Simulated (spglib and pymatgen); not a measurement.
Space group Im-3m (No. 229); a = b = c = 8.6380 Å, α = β = γ = 90.00°

```
atom  site  symmetry       x       y       z
----  ----  --------  ------  ------  ------
Ba      8c      .-3m  0.2500  0.2500  0.2500
Mg      2a      m-3m  0.0000  0.0000  0.0000
Bi      6b    4/mm.m  0.0000  0.0000  0.5000
O      12e      4m.m  0.0000  0.0000  0.2526
O      12d     -4m.2  0.0000  0.2500  0.5000
```

Problem. Compute the powder pattern for Co Kα radiation (λ = 1.79026 Å).

Solution. Simulated powder pattern, Co Kα, λ = 1.79026 Å (kinematic, ideal powder, no thermal factors, no anomalous dispersion; the 30 strongest lines at most, above 1 %, up to 2θ = 90°):

| 2θ (°) | d (Å) | I/Imax (%) | hkl |
|---|---|---|---|
| 16.85 | 6.108 | 14 | (110) |
| 23.92 | 4.319 | 3.4 | (200) |
| 29.41 | 3.526 | 7.8 | (211) |
| 34.09 | 3.054 | 100 | (220) |
| 38.26 | 2.732 | 3.9 | (310) |
| 45.63 | 2.309 | 4.9 | (321) |
| 48.98 | 2.160 | 28 | (400) |
| 52.16 | 2.036 | 2.6 | (411)+(330) |
| 55.22 | 1.932 | 1.6 | (420) |
| 58.16 | 1.842 | 1.2 | (332) |
| 61.02 | 1.763 | 41 | (422) |
| 63.79 | 1.694 | 2.9 | (431)+(510) |
| 69.16 | 1.577 | 1.6 | (521) |
| 71.78 | 1.527 | 18 | (440) |
| 74.35 | 1.481 | 1.3 | (530)+(433) |
| 79.40 | 1.401 | 1.7 | (532)+(611) |
| 81.90 | 1.366 | 19 | (620) |
| 84.38 | 1.333 | 1.0 | (541) |

The structure is the DFT-relaxed one (GGA, GGA+U or r2SCAN) of Materials Project entry mp-1147558. Analysis: spglib and pymatgen, 0.01 Å.
